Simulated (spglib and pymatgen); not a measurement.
# ZnGeAs2 in I-42d

Space group I-42d (No. 122); a = b = 5.6732 Å, c = 11.2092 Å, α = β = γ = 90.00°

```
atom  site  symmetry       x       y       z
----  ----  --------  ------  ------  ------
Zn      4a      -4..  0.0000  0.0000  0.0000
Ge      4b      -4..  0.0000  0.0000  0.5000
As      8d       .2.  0.2500  0.2488  0.3750
```

All As atoms are moved by 0.15 Å along [001], the rest is kept.

**Question.** Which space group has the crystal after this change?

**Answer.** Orthorhombic, point group mm2 (order 4, from 8), Pearson symbol oF32. Sites in one of the equivalent settings:

Space group Fdd2 (No. 43); a = b = 8.023 Å, c = 11.209 Å, α = β = γ = 90.00°

```json
[
 {"atom": "Zn", "site": "8a", "symmetry": "..2", "x": "0.0000", "y": "0.0000", "z": "0.2500"},
 {"atom": "Ge", "site": "8a", "symmetry": "..2", "x": "0.2500", "y": "0.2500", "z": "0.0000"},
 {"atom": "As", "site": "16b", "symmetry": "1", "x": "0.0006", "y": "0.2506", "z": "0.1384"}
]
```

Coordinates from mp-4008 of the Materials Project (computed, not measured). Worked out with spglib and pymatgen to 0.01 Å.
